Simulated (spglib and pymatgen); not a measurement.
Space group P6₃/mmc (No. 194); a = 5.0705 Å, b = 5.0705 Å, c = 8.2796 Å, α = 90.00°, β = 90.00°, γ = 120.00°

```csv
atom,site,symmetry,x,y,z
Yb,4f,3m.,0.3333,0.6667,0.0642
Fe,2a,-3m.,0.0000,0.0000,0.0000
Fe,6h,mm2,0.3285,0.1643,0.2500
```

Problem. Decompose the zone-centre vibrations into irreducible representations and say which are IR or Raman active.

Solution. Point group 6/mmm, 12 atoms in the primitive cell, 36 modes. Γ = 2A1g + A2g + 2B1g + 2E1g + 3E2g + 3A2u + B1u + 3B2u + 4E1u + 3E2u. Acoustic: A2u + E1u. IR active: 2A2u + 3E1u. Raman active: 2A1g + 2E1g + 3E2g. Silent: A2g + 2B1g + B1u + 3B2u + 3E2u. (Labels as in phonopy's character tables, standard setting.)

Structure: Materials Project mp-1103467, relaxed with DFT. By spglib and pymatgen, symprec 0.01 Å.
